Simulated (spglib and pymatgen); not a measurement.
# Ho4Sb3 in I-43d

Space group I-43d (No. 220); a = 9.1227 Å, b = 9.1227 Å, c = 9.1227 Å, α = 90.00°, β = 90.00°, γ = 90.00°

```csv
atom,site,symmetry,x,y,z
Ho,16c,.3.,0.1779,0.1779,0.1779
Sb,12b,-4..,0.1250,0.5000,0.2500
```

Expand the sites to the full conventional cell.

28 atoms, in fractional coordinates:

| atom | x | y | z |
|---|---|---|---|
| Ho | 0.0721 | 0.4279 | 0.5721 |
| Ho | 0.0721 | 0.5721 | 0.9279 |
| Ho | 0.1779 | 0.1779 | 0.1779 |
| Ho | 0.1779 | 0.8221 | 0.3221 |
| Ho | 0.3221 | 0.1779 | 0.8221 |
| Ho | 0.3221 | 0.8221 | 0.6779 |
| Ho | 0.4279 | 0.4279 | 0.4279 |
| Ho | 0.4279 | 0.5721 | 0.0721 |
| Ho | 0.5721 | 0.0721 | 0.4279 |
| Ho | 0.5721 | 0.9279 | 0.0721 |
| Ho | 0.6779 | 0.3221 | 0.8221 |
| Ho | 0.6779 | 0.6779 | 0.6779 |
| Ho | 0.8221 | 0.3221 | 0.1779 |
| Ho | 0.8221 | 0.6779 | 0.3221 |
| Ho | 0.9279 | 0.0721 | 0.5721 |
| Ho | 0.9279 | 0.9279 | 0.9279 |
| Sb | 0.0000 | 0.2500 | 0.8750 |
| Sb | 0.0000 | 0.7500 | 0.6250 |
| Sb | 0.1250 | 0.5000 | 0.2500 |
| Sb | 0.2500 | 0.1250 | 0.5000 |
| Sb | 0.2500 | 0.8750 | 0.0000 |
| Sb | 0.3750 | 0.5000 | 0.7500 |
| Sb | 0.5000 | 0.2500 | 0.1250 |
| Sb | 0.5000 | 0.7500 | 0.3750 |
| Sb | 0.6250 | 0.0000 | 0.7500 |
| Sb | 0.7500 | 0.3750 | 0.5000 |
| Sb | 0.7500 | 0.6250 | 0.0000 |
| Sb | 0.8750 | 0.0000 | 0.2500 |

Coordinates from mp-2124 of the Materials Project (computed, not measured). (spglib and pymatgen; tolerance 0.01 Å.)
